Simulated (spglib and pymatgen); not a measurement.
**Sr$_{2}$ZnMoO$_{6}$ in Fm-3m**

Space group Fm-3m (No. 225); a = b = c = 8.0465 Å, α = β = γ = 90.00°

```csv
atom,site,symmetry,x,y,z
Sr,8c,-43m,0.2500,0.2500,0.2500
Zn,4b,m-3m,0.5000,0.5000,0.5000
Mo,4a,m-3m,0.0000,0.0000,0.0000
O,24e,4m.m,0.0000,0.0000,0.2410
```

Q: What layers does a cut along (111) meet, and what is the surface unit cell?

A: Surface mesh 5.690 Å × 5.690 Å, angle 120.0°, area 28.04 Å². The stacking repeats (up to a lateral shift) every 4.646 Å. Layers (atoms within 0.1 Å grouped), per mesh:

| layer | height (Å) | atoms | formal charge | gap to next (Å) |
|---|---|---|---|---|
| 1 | 0.00 | Zn | +2 | 1.19 |
| 2 | 1.19 | Sr O3 | -4 | 1.13 |
| 3 | 2.32 | Mo | +6 | 1.13 |
| 4 | 3.45 | O3 Sr | -4 | 1.19 |

With formal charges Sr +2, Zn +2, Mo +6, O -2: every repeat unit of whole layers carries a dipole, Tasker type III (polar); the ideal cut needs charge compensation.

Structure: Materials Project mp-18829, relaxed with DFT. Analysis: spglib and pymatgen, 0.01 Å.
